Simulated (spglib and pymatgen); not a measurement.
Space group I4/mmm (No. 139); a = b = 3.8907 Å, c = 26.8378 Å, α = β = γ = 90.00°

```
atom  site  symmetry       x       y       z
----  ----  --------  ------  ------  ------
Ce      4e       4mm  0.0000  0.0000  0.2979
Ce      2a     4/mmm  0.0000  0.0000  0.0000
Cu      8g      2mm.  0.0000  0.5000  0.0979
P       4e       4mm  0.0000  0.0000  0.4551
P       4e       4mm  0.0000  0.0000  0.1470
O       4d      -4m2  0.0000  0.5000  0.2500
```

Problem. Expand the sites to the full conventional cell.

Solution. 26 atoms, in fractional coordinates:

| atom | x | y | z |
|---|---|---|---|
| Ce | 0.0000 | 0.0000 | 0.2979 |
| Ce | 0.0000 | 0.0000 | 0.7021 |
| Ce | 0.5000 | 0.5000 | 0.2021 |
| Ce | 0.5000 | 0.5000 | 0.7979 |
| Ce | 0.0000 | 0.0000 | 0.0000 |
| Ce | 0.5000 | 0.5000 | 0.5000 |
| Cu | 0.0000 | 0.5000 | 0.0979 |
| Cu | 0.0000 | 0.5000 | 0.4021 |
| Cu | 0.0000 | 0.5000 | 0.5979 |
| Cu | 0.0000 | 0.5000 | 0.9021 |
| Cu | 0.5000 | 0.0000 | 0.0979 |
| Cu | 0.5000 | 0.0000 | 0.4021 |
| Cu | 0.5000 | 0.0000 | 0.5979 |
| Cu | 0.5000 | 0.0000 | 0.9021 |
| P | 0.0000 | 0.0000 | 0.4551 |
| P | 0.0000 | 0.0000 | 0.5449 |
| P | 0.5000 | 0.5000 | 0.0449 |
| P | 0.5000 | 0.5000 | 0.9551 |
| P | 0.0000 | 0.0000 | 0.1470 |
| P | 0.0000 | 0.0000 | 0.8530 |
| P | 0.5000 | 0.5000 | 0.3530 |
| P | 0.5000 | 0.5000 | 0.6470 |
| O | 0.0000 | 0.5000 | 0.2500 |
| O | 0.0000 | 0.5000 | 0.7500 |
| O | 0.5000 | 0.0000 | 0.2500 |
| O | 0.5000 | 0.0000 | 0.7500 |

The structure is the DFT-relaxed one (GGA, GGA+U or r2SCAN) of Materials Project entry mp-1213889. (spglib and pymatgen; tolerance 0.01 Å.)
